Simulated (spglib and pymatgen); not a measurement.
## Y$_{2}$FeSbO$_{7}$ structure problem

```cif
data_Fe4O28Sb4Y8
_chemical_formula_sum 'Y8 Fe4 Sb4 O28'
_space_group_name_H-M_alt 'Imma'
_space_group_IT_number 74
_space_group_name_Hall '-I 2b 2'
_cell_length_a 7.29061
_cell_length_b 7.35913
_cell_length_c 10.31534
_cell_angle_alpha 90.000
_cell_angle_beta 90.000
_cell_angle_gamma 90.000
loop_
_atom_site_label
_atom_site_type_symbol
_atom_site_symmetry_multiplicity
_atom_site_Wyckoff_symbol
_atom_site_fract_x
_atom_site_fract_y
_atom_site_fract_z
_atom_site_occupancy
Y1 Y 4 c 0.25000 0.25000 0.25000 1
Y2 Y 4 a 0.00000 0.00000 0.00000 1
Fe1 Fe 4 d 0.25000 0.25000 0.75000 1
Sb1 Sb 4 b 0.00000 0.00000 0.50000 1
O1 O 4 e 0.00000 0.25000 0.42020 1
O2 O 4 e 0.00000 0.75000 0.16230 1
O3 O 16 j 0.20450 0.03570 0.62590 1
O4 O 4 e 0.00000 0.25000 0.12720 1
```

Task: With the formal charges Y +3, Fe +3, Sb +5, O -2, give the electrostatic site potentials and the Ewald energy per formula unit.

Result: Ewald energy -437.46 eV per Y2FeSbO7 (-42208 kJ/mol). Potentials: Y (4c) -30.79 V, Y (4a) -31.37 V, Fe (4d) -37.06 V, Sb (4b) -49.96 V, O (4e at 0.000, 0.250, 0.420) 27.58 V, O (4e at 0.000, 0.750, 0.162) 19.51 V, O (16j) 23.64 V, O (4e at 0.000, 0.250, 0.127) 22.06 V (zero of potential: the cell average). This is the point-charge term alone, without repulsion, polarisation or covalency.

The structure is the DFT-relaxed one (GGA, GGA+U or r2SCAN) of Materials Project entry mp-1216121. Analysis: spglib and pymatgen, 0.01 Å.
